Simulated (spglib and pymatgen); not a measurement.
Space group R-3m, hexagonal axes (No. 166); a = b = 7.475 Å, c = 17.496 Å, α = β = 90.00°, γ = 120.00°

| atom | site | symmetry | x | y | z |
|---|---|---|---|---|---|
| Y | 9d | .2/m | 0.5000 | 0.5000 | 0.5000 |
| Mn | 3a | -3m | 0.0000 | 0.0000 | 0.0000 |
| Mn | 3b | -3m | 0.0000 | 0.0000 | 0.5000 |
| Sb | 9e | .2/m | 0.0000 | 0.5000 | 0.0000 |
| O | 6c | 3m | 0.0000 | 0.0000 | 0.1191 |
| O | 18h | .m | 0.3962 | 0.1981 | 0.0203 |
| O | 18h | .m | 0.0296 | 0.5148 | 0.1118 |

Question: List the spots of the zero-order Laue zone for the beam along [011].

Answer: one of each Friedel pair, out to 0.66 1/Å (kinematic intensities, thin crystal, no double diffraction; above 0.5 % of the strongest):

```
hkl     g (1/Å)  d (Å)  I (%)
------  -------  -----  -----
0 2 -2    0.329  3.036    100
3 -1 1    0.413  2.423    1.0
300       0.463  2.158    2.2
0 3 -3    0.494  2.024    3.1
3 -4 4    0.602  1.661    0.9
0 4 -4    0.659  1.518     12
```

Structure: Materials Project mp-1216224, relaxed with DFT. (spglib and pymatgen; tolerance 0.01 Å.)
